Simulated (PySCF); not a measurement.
Gas-phase reaction: HBNH + H₂ → BH₃ + NH

Energies from PySCF, thermal terms from the rigid-rotor harmonic-oscillator model, ideal gas at 1 bar. † marks an energy on the PBE0/def2-TZVP geometry and frequencies; other levels use their own. CCSD(T) freezes the core. Open shells (unrestricted): NH (multiplicity 3); the rest are closed-shell singlets. B3LYP is the form with VWN-RPA correlation. HBNH: computed as isolated molecules; such fragments, hydroxides, amides, oligomers or adducts are transient or little studied in the gas. CCSD(T) isn't extrapolated to the basis-set limit; its ΔH°(298 K) is 384.8 kJ in def2-SVP and 388.7 kJ in def2-TZVPP. The harmonic model lacks anharmonicity and excited electronic states, which grow with temperature; levels with a mode under 35 cm⁻¹ are left out.

ΔH° and ΔS° at 298 K: B3LYP/def2-TZVP† 399 kJ, 29 J/K; CCSD(T)/def2-SVP† 385 kJ, 29 J/K; CCSD(T)/def2-TZVPP† 389 kJ, 29 J/K; PBE/def2-SVP 436 kJ, 30 J/K; PBE/def2-TZVP† 427 kJ, 29 J/K; PBE0/def2-QZVP† 392 kJ, 29 J/K.

Question: With the heat capacities included, give log10 K (1 bar) at 500, 600, 1000, 1200, 1400 K from B3LYP/def2-TZVP†, CCSD(T)/def2-SVP†, CCSD(T)/def2-TZVPP†, PBE/def2-SVP, PBE/def2-TZVP†, PBE0/def2-QZVP†.

Answer: 
```json
[
 {"T (K)": "500", "B3LYP/def2-TZVP†": "-40.2", "CCSD(T)/def2-SVP†": "-38.7", "CCSD(T)/def2-TZVPP†": "-39.2", "PBE/def2-SVP": "-44.1", "PBE/def2-TZVP†": "-43.2", "PBE0/def2-QZVP†": "-39.5"},
 {"T (K)": "600", "B3LYP/def2-TZVP†": "-33.3", "CCSD(T)/def2-SVP†": "-32.1", "CCSD(T)/def2-TZVPP†": "-32.4", "PBE/def2-SVP": "-36.5", "PBE/def2-TZVP†": "-35.8", "PBE0/def2-QZVP†": "-32.8"},
 {"T (K)": "1000", "B3LYP/def2-TZVP†": "-19.6", "CCSD(T)/def2-SVP†": "-18.9", "CCSD(T)/def2-TZVPP†": "-19.1", "PBE/def2-SVP": "-21.5", "PBE/def2-TZVP†": "-21.1", "PBE0/def2-QZVP†": "-19.3"},
 {"T (K)": "1200", "B3LYP/def2-TZVP†": "-16.2", "CCSD(T)/def2-SVP†": "-15.6", "CCSD(T)/def2-TZVPP†": "-15.8", "PBE/def2-SVP": "-17.8", "PBE/def2-TZVP†": "-17.4", "PBE0/def2-QZVP†": "-15.9"},
 {"T (K)": "1400", "B3LYP/def2-TZVP†": "-13.8", "CCSD(T)/def2-SVP†": "-13.2", "CCSD(T)/def2-TZVPP†": "-13.4", "PBE/def2-SVP": "-15.1", "PBE/def2-TZVP†": "-14.8", "PBE0/def2-QZVP†": "-13.5"}
]
```
